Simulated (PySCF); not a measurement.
Gas-phase reaction: 3 SnHCl + 5 H = SnCl3 + 2 SnH4

Method: PySCF energies plus ideal-gas RRHO corrections (1 bar). † marks an energy on the PBE0/def2-TZVP geometry and frequencies; other levels use their own. CCSD(T) freezes the core. Open shells (unrestricted): H (multiplicity 2), SnCl3 (multiplicity 2); the rest are closed-shell singlets. Sn: scalar-relativistic def2 core potential, no spin-orbit coupling. SnHCl, SnCl3: computed as isolated molecules; such fragments, hydroxides, amides, oligomers or adducts are transient or little studied in the gas. CCSD(T) isn't extrapolated to the basis-set limit.

M06-2X/def2-TZVP† gives ΔH°(298 K) = -1093 kJ.

### Question
What do r2SCAN/def2-TZVP†, PBE0/def2-TZVP, CCSD(T)/def2-SVP† give?

### Answer
r2SCAN/def2-TZVP†: -1115 kJ; PBE0/def2-TZVP: -1077 kJ; CCSD(T)/def2-SVP†: -1084 kJ. For scale, ΔH°(298 K) is -1093 kJ at this level, -1115 kJ at ωB97M-V/def2-TZVP†, and runs from -1234 to -866 kJ over the 17 levels computed.
